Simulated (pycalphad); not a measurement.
Effect of Zn content in Al-Zn

All values are pycalphad results on the COST 507 light-alloy database (1999) (1 atm), not direct measurements. These are 1990s assessments: newer ones move some temperatures and phases. Phase fractions are per mole of atoms. Kinetics are ignored, which matters at the lower temperatures.

Problem. One of these alloys has its liquidus at 885 K, its solidus at 824 K, and holds FCC_A1 0.88, HCP_ZN 0.12 at 380 K. Which?
A. Al-27.58Zn (wt.%)
B. Al-38.27Zn (wt.%)
C. Al-15Zn (wt.%)
D. Al-62.49Zn (wt.%)

Solution. A, Al-27.58Zn (wt.%). The others: Al-15Zn (wt.%), liquidus 908, solidus 874; Al-38.27Zn (wt.%), liquidus 864, solidus 780; Al-62.49Zn (wt.%), liquidus 810, solidus 717

FCC_A1 is fcc; HCP_ZN is hcp (Zn).
